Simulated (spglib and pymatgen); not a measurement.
The cell below is in an arbitrary setting: basis, origin, orientation and order of atoms are not standard.

```
CELL_PARAMETERS angstrom
      6.70713     6.70713     0.00000
     -6.70713     0.00000    -6.70713
     13.41426    13.41426    13.41426
ATOMIC_POSITIONS crystal
  Cd 0.44707 0.64725 0.59007
  Cd 0.12847 0.28445 0.90867
  Cd 0.12847 0.96585 0.90867
  Cd 0.80987 0.96585 0.90867
  Co 0.12847 0.52825 0.46962
  Co 0.56607 0.96585 0.46962
  Co 0.12847 0.96585 0.46962
  Co 0.69087 0.40345 0.90722
  Tb 0.74291 0.96585 0.67541
  Tb 0.50637 0.58795 0.89007
  Tb 0.75121 0.34311 0.51765
  Tb 0.12847 0.58795 0.89007
  Tb 0.12847 0.34375 0.26797
  Tb 0.51403 0.58029 0.28985
  Tb 0.50637 0.96585 0.89007
  Tb 0.12847 0.96585 0.67541
  Tb 0.12847 0.35141 0.67541
  Tb 0.50573 0.58859 0.14039
  Tb 0.12847 0.34311 0.51765
  Tb 0.75057 0.96585 0.26797
  Tb 0.75057 0.34375 0.26797
  Tb 0.75121 0.96585 0.51765
  Tb 0.12847 0.58859 0.14039
  Tb 0.50573 0.96585 0.14039
```

Problem. Determine the space group and list the independent atoms.

Solution. Cubic, point group -43m, Pearson symbol cF96; the primitive cell holds 24 atoms. Sites, in one of the equivalent choices of origin:

Space group F-43m (No. 216); a = 13.414 Å, b = 13.414 Å, c = 13.414 Å, α = 90.00°, β = 90.00°, γ = 90.00°

```csv
atom,site,symmetry,x,y,z
Tb,24g,2.mm,0.0614,0.2500,0.2500
Tb,16e,.3m,0.9036,0.9036,0.9036
Tb,24f,2.mm,0.0000,0.0000,0.3111
Cd,16e,.3m,0.6704,0.6704,0.6704
Co,16e,.3m,0.1094,0.1094,0.1094
```

Structure: Materials Project mp-570592, relaxed with DFT. Analysis: spglib and pymatgen, 0.01 Å.
